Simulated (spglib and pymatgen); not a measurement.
# AlAu$_{2}$: one structure

```
CELL_PARAMETERS angstrom
      6.84538     0.00000     0.00000
      0.00000     3.23188     0.00000
      0.00000     0.00000     8.93057
ATOMIC_POSITIONS crystal
  Al 0.86681 0.75000 0.22276
  Al 0.13319 0.25000 0.77724
  Al 0.63319 0.25000 0.72276
  Al 0.36681 0.75000 0.27724
  Au 0.35076 0.75000 0.57673
  Au 0.64924 0.25000 0.42327
  Au 0.14924 0.25000 0.07673
  Au 0.85076 0.75000 0.92327
  Au 0.91459 0.75000 0.61554
  Au 0.08541 0.25000 0.38446
  Au 0.58541 0.25000 0.11554
  Au 0.41459 0.75000 0.88446
```

Q: Convert this structure to an XYZ file.

A: 
```xyz
12
Lattice="6.8454 0.0000 0.0000 0.0000 3.2319 0.0000 0.0000 0.0000 8.9306" Properties=species:S:1:pos:R:3 pbc="T T T"
Al     5.9336     2.4239     1.9894
Al     0.9117     0.8080     6.9412
Al     4.3344     0.8080     6.4547
Al     2.5110     2.4239     2.4759
Au     2.4011     2.4239     5.1505
Au     4.4443     0.8080     3.7800
Au     1.0216     0.8080     0.6852
Au     5.8238     2.4239     8.2453
Au     6.2607     2.4239     5.4971
Au     0.5847     0.8080     3.4334
Au     4.0074     0.8080     1.0318
Au     2.8380     2.4239     7.8987
```

The structure is the DFT-relaxed one (GGA, GGA+U or r2SCAN) of Materials Project entry mp-569558. Worked out with spglib and pymatgen to 0.01 Å.
